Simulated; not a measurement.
Unnamed-code run on PdIn (P4mm, 2 atoms in the cell): self-consistent single point.

Method of the run: PBE, PAW files (plane waves; the unnamed code).

The change in words: lattice scaled by 0.98; basis.ecutrho_ratio: default → 2. Reference geometry:
```yaml
crystal:
  lattice:
    - [3.25975, 0.00000, 0.00000]
    - [0.00000, 3.25975, 0.00000]
    - [0.00000, 0.00000, 3.25975]
  atoms:
    - { symbol: In, position: [0.50000, 0.50000, 0.51534] }
    - { symbol: Pd, position: [0.00000, 0.00000, 0.00000] }
```

Reference input (self-consistent single point, DFT, PBE, plane waves, PAW files): basis.ecutwfc = 420 eV; kpoints.mp_grid.grid = 10 10 10; hamiltonian.xc = pbe; hamiltonian.pseudopotentials = {kind: paw} (the program's default PAW files); scf.occupations.method = gaussian; scf.occupations.width = 0.1 eV. This run's input differs from it in these lines:

Input for the unnamed code:
```diff
@@ -3,5 +3,5 @@
   lattice:
-    - [3.259750, 0.000000, 0.000000]
-    - [0.000000, 3.259750, 0.000000]
-    - [0.000000, 0.000000, 3.259750]
+    - [3.194555, 0.000000, 0.000000]
+    - [0.000000, 3.194555, 0.000000]
+    - [0.000000, 0.000000, 3.194555]
   atoms:
@@ -11,2 +11,3 @@
   ecutwfc: 420.0 eV
+  ecutrho_ratio: 2
 kpoints:
```

Output, abridged:

```
SCF iter   1: F=—  HF=-12574.771984 eV  |F-HF|=—  |Δ(HF+E_count)|=         —  Δρ=1.92e-1  dr2=1.64e1  ethr=3.10e-3  ⟨swp⟩=5.3  Hψ=11569  notcnv=0
all-band conjugate gradients solve this SCF's bands
preconditioner: auto → none
SCF iter   2: F=—  HF=-12573.053509 eV  |F-HF|=—  |Δ(HF+E_count)|=    1.72e0  Δρ=1.20e-1  dr2=7.05e0  ethr=3.10e-3  ⟨swp⟩=2.0  Hψ=4571  notcnv=0  defer=28
   [... lines left out ...]
SCF iter   6: F=—  HF=-12571.639248 eV  |F-HF|=—  |Δ(HF+E_count)|=   2.34e-4  Δρ=1.67e-4  dr2=1.46e-5  ethr=2.10e-6  ⟨swp⟩=2.0  Hψ=3370  notcnv=0  defer=39
SCF iter   7: F=—  HF=-12571.639249 eV  |F-HF|=—  |Δ(HF+E_count)|=   1.23e-6  Δρ=4.24e-5  dr2=9.00e-7  ethr=4.72e-8  ⟨swp⟩=2.0  Hψ=3230  notcnv=0  defer=39
SCF iter   8: F=—  HF=-12571.639249 eV  |F-HF|=—  |Δ(HF+E_count)|=   1.57e-7  Δρ=1.59e-5  dr2=1.35e-7  ethr=3.23e-10  ⟨swp⟩=6.3  Hψ=10996  notcnv=0
SCF iter   9: F=-12571.639249 eV  HF=-12571.639249 eV  |F-HF|=8.58e-9  |Δ(HF+E_count)|=   2.99e-8  Δρ=4.21e-6  dr2=9.89e-9  ethr=3.23e-10  ⟨swp⟩=4.0  Hψ=7549  notcnv=0
SCF 1 converged in 9 iterations: F = -12571.639249 eV  dr2 = 9.89e-9
Free energy (F): -12571.639249 eV
Internal energy: -12571.633514 eV  (E = F + TS)
E sigma→0 (E₀):  -12571.636382 eV
Entropy (-TS):   -0.005735 eV (-2.867 meV/atom)
Fermi energy:    18.530044 eV
--- Forces (eV/Å), atoms counted from 1 ---
  atom   1  In     0.00000000     0.00000000    -0.29810233
  atom   2  Pd     0.00000000     0.00000000     0.29809638
--- Stress (GPa, compression-positive) ---
       15.665035       0.000000       0.000000
        0.000000      15.665035       0.000000
        0.000000       0.000000      15.497085
  P = ⅓ Tr σ = 15.6091 GPa (156.091 kbar)
  The stress holds the Pulay correction, which leaves out the density cutoff's part. Without it, at fixed plane waves, as pw.x and ABINIT print it …
settings of this run that can trade accuracy for cost: basis.ecutrho_ratio < 4. Do not mix this run's numbers with those of runs without the same settings …
```

The run converged in 9 iterations. Against the reference run the free energy rises by 64.7 meV/atom, the pressure goes from 5.51 to 15.61 GPa and the largest force goes from 0.221 to 0.298 eV/Å. The full log also holds: “WARN basis.ecutrho_ratio = 2 (ecutrho = 840 eV) is below the records' recommended cutoff”.

The starting cell has typed, rounded lattice constants, without a prior relaxation at this level. Its lattice was rescaled by up to half a per cent. One atom was moved a little off its site on purpose. For this run, on top of that: lattice scaled by 0.98. Spin polarisation is off. The unnamed code's pressure includes its estimate of the finite-basis (Pulay) stress. The cutoff lies below the one recommended for these files.
